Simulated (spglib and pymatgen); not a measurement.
**Cs2MgP4H8O16: one structure**

Consider the following.

```cif
data_H8Cs2MgO16P4
_chemical_formula_sum 'Cs2 Mg1 H8 P4 O16'
_space_group_name_H-M_alt 'P 1'
_space_group_IT_number 1
_cell_length_a 7.08131
_cell_length_b 7.52919
_cell_length_c 8.03265
_cell_angle_alpha 83.508
_cell_angle_beta 68.927
_cell_angle_gamma 87.691
loop_
_space_group_symop_operation_xyz
  'x, y, z'
loop_
_atom_site_label
_atom_site_type_symbol
_atom_site_fract_x
_atom_site_fract_y
_atom_site_fract_z
_atom_site_occupancy
Cs1 Cs 0.09010 0.70090 0.27930 1
Cs2 Cs 0.90990 0.29910 0.72070 1
Mg1 Mg 0.50000 0.50000 0.50000 1
H1 H 0.10720 0.24870 0.08910 1
H2 H 0.89280 0.75130 0.91090 1
H3 H 0.61100 0.69790 0.15640 1
H4 H 0.38900 0.30210 0.84360 1
H5 H 0.62960 0.82310 0.29830 1
H6 H 0.37040 0.17690 0.70170 1
H7 H 0.27160 0.02730 0.45190 1
H8 H 0.72840 0.97270 0.54810 1
P1 P 0.37350 0.25120 0.23740 1
P2 P 0.62650 0.74880 0.76260 1
P3 P 0.77890 0.19480 0.24880 1
P4 P 0.22110 0.80520 0.75120 1
O1 O 0.97790 0.19830 0.07850 1
O2 O 0.02210 0.80170 0.92150 1
O3 O 0.30480 0.31600 0.08250 1
O4 O 0.69520 0.68400 0.91750 1
O5 O 0.61560 0.21770 0.14580 1
O6 O 0.38440 0.78230 0.85420 1
O7 O 0.57460 0.70880 0.28610 1
O8 O 0.42540 0.29120 0.71390 1
O9 O 0.27400 0.06280 0.32260 1
O10 O 0.72600 0.93720 0.67740 1
O11 O 0.74290 0.01020 0.35420 1
O12 O 0.25710 0.98980 0.64580 1
O13 O 0.76330 0.35220 0.35460 1
O14 O 0.23670 0.64780 0.64540 1
O15 O 0.33550 0.37440 0.38210 1
O16 O 0.66450 0.62560 0.61790 1
```

### Question
Reduce this cell to its standard setting and name the space group.

### Answer
Triclinic, point group -1, Pearson symbol aP31; the primitive cell holds 31 atoms. Sites, in one of the equivalent choices of origin:

Space group P-1 (No. 2); a = 7.081 Å, b = 7.529 Å, c = 8.033 Å, α = 83.51°, β = 68.93°, γ = 87.69°

```json
[
 {"atom": "Cs", "site": "2i", "symmetry": "1", "x": "0.0901", "y": "0.7009", "z": "0.2793"},
 {"atom": "Mg", "site": "1h", "symmetry": "-1", "x": "0.5000", "y": "0.5000", "z": "0.5000"},
 {"atom": "H", "site": "2i", "symmetry": "1", "x": "0.1072", "y": "0.2487", "z": "0.0891"},
 {"atom": "H", "site": "2i", "symmetry": "1", "x": "0.6110", "y": "0.6979", "z": "0.1564"},
 {"atom": "H", "site": "2i", "symmetry": "1", "x": "0.3704", "y": "0.1769", "z": "0.7017"},
 {"atom": "H", "site": "2i", "symmetry": "1", "x": "0.2716", "y": "0.0273", "z": "0.4519"},
 {"atom": "P", "site": "2i", "symmetry": "1", "x": "0.3735", "y": "0.2512", "z": "0.2374"},
 {"atom": "P", "site": "2i", "symmetry": "1", "x": "0.7789", "y": "0.1948", "z": "0.2488"},
 {"atom": "O", "site": "2i", "symmetry": "1", "x": "0.9779", "y": "0.1983", "z": "0.0785"},
 {"atom": "O", "site": "2i", "symmetry": "1", "x": "0.3048", "y": "0.3160", "z": "0.0825"},
 {"atom": "O", "site": "2i", "symmetry": "1", "x": "0.6156", "y": "0.2177", "z": "0.1458"},
 {"atom": "O", "site": "2i", "symmetry": "1", "x": "0.4254", "y": "0.2912", "z": "0.7139"},
 {"atom": "O", "site": "2i", "symmetry": "1", "x": "0.2740", "y": "0.0628", "z": "0.3226"},
 {"atom": "O", "site": "2i", "symmetry": "1", "x": "0.7429", "y": "0.0102", "z": "0.3542"},
 {"atom": "O", "site": "2i", "symmetry": "1", "x": "0.7633", "y": "0.3522", "z": "0.3546"},
 {"atom": "O", "site": "2i", "symmetry": "1", "x": "0.3355", "y": "0.3744", "z": "0.3821"}
]
```

The structure is the DFT-relaxed one (GGA, GGA+U or r2SCAN) of Materials Project entry mp-866620. Analysis: spglib and pymatgen, 0.01 Å.
